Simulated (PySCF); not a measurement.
Gas-phase reaction: GeO2 + GeF4 = 2 GeF2 + 2 O

Method: PySCF energies plus ideal-gas RRHO corrections (1 bar). † marks an energy on the PBE0/def2-TZVP geometry and frequencies; other levels use their own. 6-31G* has spherical d functions here. Open shells (unrestricted): O (multiplicity 3); the rest are closed-shell singlets. Spin-orbit splitting is ignored; it lowers the true energy and changes the entropy of O. Ge: all electrons, no relativistic terms. GeO2: computed as isolated molecules; such fragments, hydroxides, amides, oligomers or adducts are transient or little studied in the gas.

HF/6-31G* gives ΔH°(298 K) = 165 kJ.

Question: What do BLYP/def2-TZVP†, LDA/def2-TZVP†, ωB97M-V/def2-TZVP† give?

Answer: BLYP/def2-TZVP†: 698 kJ; LDA/def2-TZVP†: 956 kJ; ωB97M-V/def2-TZVP†: 680 kJ. For scale, ΔH°(298 K) is 165 kJ at this level, 680 kJ at ωB97M-V/def2-TZVP†, and runs from 165 to 1147 kJ over the 20 levels computed († marks an energy on the PBE0/def2-TZVP geometry).
